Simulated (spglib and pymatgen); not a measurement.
Space group P6/mmm (No. 191); a = 3.0688 Å, b = 3.0688 Å, c = 6.2078 Å, α = 90.00°, β = 90.00°, γ = 120.00°

```tsv
atom	site	symmetry	x	y	z
Ta	1b	6/mmm	0.0000	0.0000	0.5000
Cr	1a	6/mmm	0.0000	0.0000	0.0000
B	4h	3m.	0.3333	0.6667	0.2335
```

Q: List the spots of the zero-order Laue zone for the beam along [100].

A: one of each Friedel pair, out to 0.77 1/Å (kinematic intensities, thin crystal, no double diffraction; above 0.5 % of the strongest):

| hkl | g (1/Å) | d (Å) | I (%) |
|---|---|---|---|
| 001 | 0.161 | 6.208 | 15 |
| 002 | 0.322 | 3.104 | 25 |
| 010 | 0.376 | 2.658 | 53 |
| 011 | 0.409 | 2.443 | 11 |
| 0 1 -1 | 0.409 | 2.443 | 11 |
| 003 | 0.483 | 2.069 | 16 |
| 012 | 0.495 | 2.019 | 100 |
| 0 1 -2 | 0.495 | 2.019 | 100 |
| 013 | 0.612 | 1.633 | 3.2 |
| 0 1 -3 | 0.612 | 1.633 | 3.2 |
| 004 | 0.644 | 1.552 | 78 |
| 014 | 0.746 | 1.340 | 20 |
| 0 1 -4 | 0.746 | 1.340 | 20 |
| 020 | 0.753 | 1.329 | 19 |
| 021 | 0.770 | 1.299 | 3.8 |
| 0 2 -1 | 0.770 | 1.299 | 3.8 |

Structure: Materials Project mp-1217958, relaxed with DFT. By spglib and pymatgen, symprec 0.01 Å.
